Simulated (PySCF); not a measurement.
Gas-phase reaction: 2 GaH3 + 6 F → Ga2F6 + 3 H2

Energies from PySCF, thermal terms from the rigid-rotor harmonic-oscillator model, ideal gas at 1 bar. † marks an energy on the PBE0/def2-TZVP geometry and frequencies; other levels use their own. MP2 freezes the core. 6-31G* has spherical d functions here. Open shells (unrestricted): F (multiplicity 2); the rest are closed-shell singlets. Spin-orbit splitting is ignored; it lowers the true energy and changes the entropy of F. Ga: all electrons, no relativistic terms. GaH3, Ga2F6: computed as isolated molecules; such fragments, hydroxides, amides, oligomers or adducts are transient or little studied in the gas. MP2 isn't extrapolated to the basis-set limit.

```csv
level,"ΔH°(298 K), kJ"
BLYP/def2-TZVP†,-2669
HF/6-31G*,(withheld)
M06-2X/def2-TZVP†,(withheld)
MP2/def2-SVP†,(withheld)
MP2/def2-TZVPP†,-2850
PBE/def2-TZVP†,-2728
PBE0/def2-SVP†,-2615
PBE0/def2-TZVP,(withheld)
```

**Question.** Some entries are withheld; supply them.

**Answer.** 
- HF/6-31G*, ΔH°(298 K), kJ: -1861
- M06-2X/def2-TZVP†, ΔH°(298 K), kJ: -2778
- MP2/def2-SVP†, ΔH°(298 K), kJ: -2761
- PBE0/def2-TZVP, ΔH°(298 K), kJ: -2593
